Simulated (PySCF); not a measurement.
Gas-phase reaction: 3 SnCl2 + CCl4 = 3 SnCl3 + CCl

Energies from PySCF, thermal terms from the rigid-rotor harmonic-oscillator model, ideal gas at 1 bar. † marks an energy on the PBE0/def2-TZVP geometry and frequencies; other levels use their own. MP2 freezes the core. Open shells (unrestricted): SnCl3 (multiplicity 2), CCl (multiplicity 2); the rest are closed-shell singlets. Spin-orbit splitting is ignored; it lowers the true energy and changes the entropy of CCl. Sn: scalar-relativistic def2 core potential, no spin-orbit coupling. SnCl3: computed as isolated molecules; such fragments, hydroxides, amides, oligomers or adducts are transient or little studied in the gas. MP2 isn't extrapolated to the basis-set limit.

```tsv
level	ΔH°(298 K), kJ
BLYP/def2-TZVP†	352
HF/def2-TZVP†	137
M06-2X/def2-TZVP†	282
MP2/def2-SVP†	337
MP2/def2-TZVPP†	413
PBE/def2-SVP	___
PBE/def2-TZVP†	___
PBE0/def2-QZVP†	___
PBE0/def2-TZVP	___
LDA/def2-TZVP†	444
ωB97X-V/def2-TZVP†	348
```

Task: What belongs in the gaps?

Result: 
- PBE/def2-SVP, ΔH°(298 K), kJ: 374
- PBE/def2-TZVP†, ΔH°(298 K), kJ: 368
- PBE0/def2-QZVP†, ΔH°(298 K), kJ: 343
- PBE0/def2-TZVP, ΔH°(298 K), kJ: 345
